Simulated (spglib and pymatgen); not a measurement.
Fe(NiSe2)2 structure problem

This cell was written in a non-standard basis with a shifted origin.

```cif
data_FeNi2Se4
_chemical_formula_sum 'Fe1 Ni2 Se4'
_space_group_name_H-M_alt 'P 1'
_space_group_IT_number 1
_cell_length_a 16.11371
_cell_length_b 3.58237
_cell_length_c 6.31940
_cell_angle_alpha 73.534
_cell_angle_beta 154.632
_cell_angle_gamma 90.000
loop_
_space_group_symop_operation_xyz
  'x, y, z'
loop_
_atom_site_label
_atom_site_type_symbol
_atom_site_fract_x
_atom_site_fract_y
_atom_site_fract_z
_atom_site_occupancy
Fe1 Fe 0.39575 0.50611 0.53666 1
Ni1 Ni 0.10730 0.05502 0.43884 1
Ni2 Ni 0.68420 0.95720 0.63448 1
Se1 Se 0.41926 0.11808 0.31272 1
Se2 Se 0.84569 0.94133 0.66622 1
Se3 Se 0.94581 0.07089 0.40710 1
Se4 Se 0.37224 0.89414 0.76060 1
```

What is the symmetry of this crystal? Give space group, standard cell and sites.

Monoclinic, point group 2/m, Pearson symbol mS14; the primitive cell holds 7 atoms. Sites, in one of the equivalent choices of origin:

Space group C2/m (No. 12); a = 12.1205 Å, b = 3.5824 Å, c = 6.2063 Å, α = γ = 90.00°, β = 119.56°

```tsv
atom	site	symmetry	x	y	z
Fe	2a	2/m	0.0000	0.0000	0.0000
Ni	4i	m	0.2605	0.0000	0.2884
Se	4i	m	0.3645	0.0000	0.0235
Se	4i	m	0.1148	0.0000	0.4499
```

Structure: Materials Project mp-1025359, relaxed with DFT. By spglib and pymatgen, symprec 0.01 Å.
